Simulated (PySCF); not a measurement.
Gas-phase reaction: 2 GeH3 + 4 H + C2H2 (acetylene) = 2 CH3GeH3

Method: PySCF energies plus ideal-gas RRHO corrections (1 bar). † marks an energy on the PBE0/def2-TZVP geometry and frequencies; other levels use their own. MP2 and CCSD(T) freeze the core. Open shells (unrestricted): GeH3 (multiplicity 2), H (multiplicity 2); the rest are closed-shell singlets. B3LYP is the form with VWN-RPA correlation. Ge: all electrons, no relativistic terms. GeH3: computed as isolated molecules; such fragments, hydroxides, amides, oligomers or adducts are transient or little studied in the gas. MP2 isn't extrapolated to the basis-set limit; its ΔH°(298 K) is -1376.2 kJ in def2-SVP and -1434.6 kJ in def2-TZVPP. CCSD(T) isn't extrapolated to the basis-set limit; its ΔH°(298 K) is -1410.5 kJ in def2-SVP and -1467.7 kJ in def2-TZVPP. The harmonic model lacks anharmonicity and excited electronic states, which grow with temperature; levels with a mode under 35 cm⁻¹ are left out. Internal rotation in CH3GeH3 is treated as a harmonic vibration of one conformer, which makes the entropy rough.

```tsv
level	ΔE electronic, kJ	ΔH°(298 K), kJ	ΔS°(298 K), J/K	ΔG°(2000 K), kJ
B3LYP/def2-TZVP†	-1554	-1445	-580	-211
BLYP/def2-TZVP†	-1509	-1401	-580	-166
CCSD(T)/def2-SVP†	-1519	-1411	-580	-176
MP2/def2-SVP†	-1484	-1376	-580	-142
PBE/def2-SVP	-1543	-1439	-579	-210
PBE/def2-TZVP†	-1537	-1429	-580	-195
PBE0/def2-SVP†	-1571	-1463	-580	-228
LDA/def2-TZVP†	-1719	-1610	-580	-376
ωB97X-V/def2-TZVP†	-1601	-1493	-580	-259
```
ΔH° is lowest at LDA/def2-TZVP† and highest at MP2/def2-SVP†. No reference value is set beside these.
